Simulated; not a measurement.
**Step by step: formation energy of CoO (R-3m) from the elements**

We look at the formation energy of CoO (R-3m) from the elements. Reaction: Co (hcp) + 1/2 O2 (gas) → CoO (R-3m). The sign is products less reactants. The value is per atom of the solid.

CoO (R-3m), 4 atoms in the cell; metallic (partly filled levels) with PBE; spin state with PBE: moments up on 1 and down on 1 atoms, net moment 0.0 μB a cell. Conventional cell: a = b = 2.827 Å, c = 8.007 Å, α = β = 90.00°, γ = 120.00°.

Co (hcp, P6₃/mmc), 2 atoms in the cell; spin state with PBE: parallel moments, net moment 3.2 μB a cell.

Setting: static, neutral cells (PAW) whose structures rest at the PBE level. The program runs with its default PAW set. Other levels take these structures. The lattices are those relaxed with PBE, so at other levels the solids can be strained, which adds to the spread. A dispersion term (D3(BJ), or D4 for r2SCAN) was computed beside these levels and is taken off wherever the name lacks it. The PAW files were made for PBE and serve at the other functionals too. Space groups of crystals are read within 0.01 Å. The d electrons get no Hubbard U. No search over spin orders was made beyond those shown.

Total energies of the cells in eV, at zero smearing width. They compare only within one column; the weights balance every element.

| cell | atoms | weight | PBE | PBEsol |
|---|---|---|---|---|
| CoO (R-3m) | 4 | +1 | -11384.65416 | -11305.05956 |
| Co (hcp) | 2 | −1 | -10252.30278 | -10185.95081 |
| O2 (gas) | 2 | −1 | -1129.93688 | -1116.56354 |

PBE: (-11384.65416) − (-10252.30278) − (-1129.93688) = -2.414 eV; dividing by 4 atoms gives -0.60 eV/atom.

PBEsol: (-11305.05956) − (-10185.95081) − (-1116.56354) = -2.545 eV; dividing by 4 atoms gives -0.64 eV/atom.

What follows from the PBE value: A formula unit of CoO has 2 atoms, so it forms with -0.6036 × 2 = -1.207 eV, or -116.5 kJ/mol at 96.485 kJ/mol per eV.
